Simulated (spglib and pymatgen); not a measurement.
```cif
data_Br12Te2Tl4
_chemical_formula_sum 'Tl4 Te2 Br12'
_space_group_name_H-M_alt 'P4/mnc'
_space_group_IT_number 128
_space_group_name_Hall '-P 4 2n'
_cell_length_a 7.38095
_cell_length_b 7.38095
_cell_length_c 11.11989
_cell_angle_alpha 90.000
_cell_angle_beta 90.000
_cell_angle_gamma 90.000
loop_
_atom_site_label
_atom_site_type_symbol
_atom_site_symmetry_multiplicity
_atom_site_Wyckoff_symbol
_atom_site_fract_x
_atom_site_fract_y
_atom_site_fract_z
_atom_site_occupancy
Tl1 Tl 4 d 0.00000 0.50000 0.25000 1
Te1 Te 2 a 0.00000 0.00000 0.00000 1
Br1 Br 8 h 0.20117 0.30763 0.00000 1
Br2 Br 4 e 0.00000 0.00000 0.24508 1
```

Decompose the zone-centre vibrations into irreducible representations and say which are IR or Raman active.

Point group 4/mmm, 18 atoms in the primitive cell, 54 modes. Γ = 3A1g + 4A2g + 3B1g + 2B2g + 6Eg + 3A1u + 4A2u + 2B1u + B2u + 10Eu. Acoustic: A2u + Eu. IR active: 3A2u + 9Eu. Raman active: 3A1g + 3B1g + 2B2g + 6Eg. Silent: 4A2g + 3A1u + 2B1u + B2u. (Labels as in phonopy's character tables, standard setting.)

The structure is the DFT-relaxed one (GGA, GGA+U or r2SCAN) of Materials Project entry mp-31076. Worked out with spglib and pymatgen to 0.01 Å.
